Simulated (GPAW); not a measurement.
GPAW run on Ru (P-1, 2 atoms in the cell): self-consistent single point.

Method: PBE, GPAW PAW datasets PBE (gpaw-data 1.0.1) (plane waves; GPAW).

The change in words: atoms moved at random. Reference geometry:
```
Ru
1.0
    1.35500    -2.34693     0.00000
    1.35500     2.34693     0.00000
    0.00000     0.00000     4.28000
Ru
2
Cartesian
  1.35500   0.78231   1.07000
  1.35500  -0.78231   3.21000
```

Reference input (self-consistent single point, DFT PBE, plane waves, GPAW PAW datasets PBE (gpaw-data 1.0.1)): mode = pw; ecut = 550 eV; xc = PBE; kpts = 9 9 5; mesh shift (steps) = 0 0 0; occupations.name = fermi-dirac; occupations.width = 0.136 eV; nbands = -10; convergence.forces = 0.001 eV/Å; symmetry.symmorphic = false; symmetry.tolerance = 0.0005; maxiter = 120. This run's input differs from it in these lines:

```diff
@@ -8,4 +8,4 @@
                     [0.000000, 0.000000, 4.280000]],
-              positions=[[1.355000, 0.782310, 1.070000],
-                         [1.355000, -0.782310, 3.210000]],
+              positions=[[1.357034, 0.781647, 1.085010],
+                         [1.352966, -0.781647, 3.194990]],
               pbc=True)
```

Log, with long lists cut:

```
     iter     time        total  log10-change:
                         energy   eigst   dens  force
iter:   1 --:--:--   -20.530099
iter:   2 --:--:--   -20.239187   -1.82  -1.30
iter:   3 --:--:--   -19.380418   -1.01  -1.33
iter:   4 --:--:--   -19.106660   -2.88  -1.67
iter:   5 --:--:--   -18.946230   -2.25  -1.85
iter:   6 --:--:--   -18.946666   -3.93  -2.88
iter:   7 --:--:--   -18.945987c  -4.57  -3.09
iter:   8 --:--:--   -18.946248c  -4.96  -3.33
iter:   9 --:--:--   -18.946088c  -5.84  -3.37
iter:  10 --:--:--   -18.945987c  -5.77  -3.63
iter:  11 --:--:--   -18.945990c  -8.23c -4.45c
iter:  12 --:--:--   -18.945989c  -7.79c -4.51c -3.35c
Converged after 12 iterations.

Dipole moment: (-0.000000, -0.000000, 0.000000) |e|*Ang

Energy contributions relative to reference atoms: (reference = -246490.249966)

Kinetic:         -5.130730
Potential:       -2.251540
External:        +0.000000
XC:             -11.173686
Entropy (-ST):   -0.090498
Local:           -0.344784
SIC:             +0.000000
--------------------------
Free energy:    -18.991238
Extrapolated:   -18.945989

Showing only first 2 kpts
 Kpt  Band  Eigenvalues  Occupancy
  0    14     11.46945    2.00000
  0    15     11.99215    1.99995
  0    16     12.01695    1.99994
  0    17     14.53994    0.00062

  1    14     11.23883    2.00000
  1    15     12.51667    1.99778
  1    16     12.54000    1.99736
  1    17     13.42895    1.04641

Fermi level: 13.44159

No gap
No difference between direct/indirect transitions
Energy (eV): -18.945989

Forces in eV/Ang:
  0 Ru   -0.02958    0.01708   -0.37440
  1 Ru    0.02958   -0.01708    0.37440

Stress tensor:
    -0.017530    -0.000490    -0.000098
    -0.000490    -0.018096     0.000057
    -0.000098     0.000057    -0.017852
Stress (GPa, Voigt): [-2.8087 -2.8994 -2.8602  0.0091 -0.0158 -0.0785]
```

The run converged in 12 iterations. GPAW prints stress with tension positive. Against the reference run the free energy rises by 2.8 meV/atom, the pressure goes from 2.65 to 2.86 GPa and the largest force goes from 0.000 to 0.376 eV/Å.

The starting cell has typed, rounded lattice constants, without a prior relaxation at this level. For this run, on top of that: atoms moved at random. Spin polarisation is off.
